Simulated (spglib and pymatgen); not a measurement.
**KHg5Cl11 structure problem**

KHg5Cl11: monoclinic, a = 11.7672 Å, b = 14.2467 Å, c = 6.5411 Å, α = 90.00°, β = 118.02°, γ = 90.00°.

**Question.** Compute d for (-2 2 1) and (113) and their interplanar angle.

**Answer.** d(-2 2 1) = 4.247 Å, d(113) = 1.738 Å, angle between normals 71.9°; both lie in the zone [5 7 -4].

**Question.** Compute d for (-2 2 1) and (0 3 -1) and their interplanar angle.

**Answer.** d(-2 2 1) = 4.247 Å, d(0 3 -1) = 3.668 Å, angle between normals 76.3°; both lie in the zone [-5 -2 -6].

**Question.** Compute d for (0 -1 1) and (1 -1 3) and their interplanar angle.

**Answer.** d(0 -1 1) = 5.351 Å, d(1 -1 3) = 1.738 Å, angle between normals 17.2°; both lie in the zone [-2 1 1].

The structure is the DFT-relaxed one (GGA, GGA+U or r2SCAN) of Materials Project entry mp-1211367. Worked out with spglib and pymatgen to 0.01 Å.
